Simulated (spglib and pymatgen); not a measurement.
**TaNi$_{2}$TeSe in Pnma**

Space group Pnma (No. 62); a = 6.4952 Å, b = 3.5145 Å, c = 16.5531 Å, α = 90.00°, β = 90.00°, γ = 90.00°

```
atom  site  symmetry       x       y       z
----  ----  --------  ------  ------  ------
Ta      4c       .m.  0.4082  0.2500  0.2213
Ni      4c       .m.  0.1033  0.7500  0.1804
Ni      4c       .m.  0.2144  0.7500  0.3207
Te      4c       .m.  0.4097  0.2500  0.4029
Se      4c       .m.  0.0911  0.2500  0.5999
```

What layers does a cut along (011) meet, and what is the surface unit cell?

Surface mesh 6.495 Å × 16.922 Å, angle 90.0°, area 109.91 Å². The stacking repeats (up to a lateral shift) every 3.438 Å. Layers (atoms within 0.1 Å grouped), per mesh:

| layer | height (Å) | atoms | gap to next (Å) |
|---|---|---|---|
| 1 | 0.00 | Se2 | 0.27 |
| 2 | 0.27 | Ni4 | 0.48 |
| 3 | 0.76 | Ni4 | 0.27 |
| 4 | 1.03 | Se2 | 0.68 |
| 5 | 1.71 | Te2 | 0.43 |
| 6 | 2.14 | Ta2 | 0.20 |
| 7 | 2.33 | Ta2 | 0.43 |
| 8 | 2.76 | Te2 | 0.68 |

The structure is the DFT-relaxed one (GGA, GGA+U or r2SCAN) of Materials Project entry mp-622009. Analysis: spglib and pymatgen, 0.01 Å.
